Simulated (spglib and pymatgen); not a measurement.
Film: LuAgSe2, P2₁2₁2₁ (No. 19), a = 4.1383 Å, b = 6.7982 Å, c = 13.5287 Å, α = β = γ = 90.00°.

Substrate: Cu, Fm-3m (No. 225), a = b = c = 3.5774 Å, α = β = γ = 90.00°; face (111).

Question: Find a small coincidence cell for low-index faces of LuAgSe2 on Cu (111), and its misfit.

Answer: This is not unique; one that fits is lattice matching after Zur and McGill, cells up to 250 Å², about 3 % in length and 1 % in angle, strain as put on the film; geometry alone, chemistry at the interface ignored.

```csv
film face,film meshes,substrate meshes,area (Å²),side 1 (Å),side 2 (Å),angle (°),strain 1 (%),strain 2 (%)
(100),none,–,–,–,–,–,–,–
(010),3,30,166.3,12.65,13.14,90.0,+1.9,-2.8
(001),7,35,194.0,14.08,14.08,77.9,-0.5,-0.9
(110),none,–,–,–,–,–,–,–
```

Cu: Coordinates from mp-30 of the Materials Project (computed, not measured).

Structure: Materials Project mp-1189356, relaxed with DFT. Worked out with spglib and pymatgen to 0.01 Å.
